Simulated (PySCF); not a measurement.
Gas-phase reaction: ZnF2 + C5H8 (cyclic) + 5 H ⇌ ZnCH3 + 2 C2H5F

Method: PySCF energies plus ideal-gas RRHO corrections (1 bar). † marks an energy on the PBE0/def2-TZVP geometry and frequencies; other levels use their own. 6-31G* has spherical d functions here. Open shells (unrestricted): H (multiplicity 2), ZnCH3 (multiplicity 2); the rest are closed-shell singlets. B3LYP is the form with VWN-RPA correlation. Zn: all electrons, no relativistic terms. ZnCH3: computed as isolated molecules; such fragments, hydroxides, amides, oligomers or adducts are transient or little studied in the gas. The harmonic model lacks anharmonicity and excited electronic states, which grow with temperature; levels with a mode under 35 cm⁻¹ are left out. Internal rotation in C2H5F is treated as a harmonic vibration of one conformer, which makes the entropy rough.

```json
[
 {"level": "B3LYP/6-31G*", "ΔE electronic, kJ": "-1075", "ΔH°(298 K), kJ": "-965", "ΔS°(298 K), J/K": "-338", "ΔG°(1200 K), kJ": "-509"},
 {"level": "B3LYP/def2-TZVP†", "ΔE electronic, kJ": "-1114", "ΔH°(298 K), kJ": "-1005", "ΔS°(298 K), J/K": "-335", "ΔG°(1200 K), kJ": "-554"},
 {"level": "HF/def2-TZVP†", "ΔE electronic, kJ": "-873", "ΔH°(298 K), kJ": "-765", "ΔS°(298 K), J/K": "-335", "ΔG°(1200 K), kJ": "-313"},
 {"level": "PBE/def2-SVP", "ΔE electronic, kJ": "-1053", "ΔH°(298 K), kJ": "-948", "ΔS°(298 K), J/K": "-336", "ΔG°(1200 K), kJ": "-496"},
 {"level": "LDA/def2-TZVP†", "ΔE electronic, kJ": "-1152", "ΔH°(298 K), kJ": "-1044", "ΔS°(298 K), J/K": "-335", "ΔG°(1200 K), kJ": "-593"}
]
```
ΔH° is lowest at LDA/def2-TZVP† and highest at HF/def2-TZVP†. No reference value is set beside these.
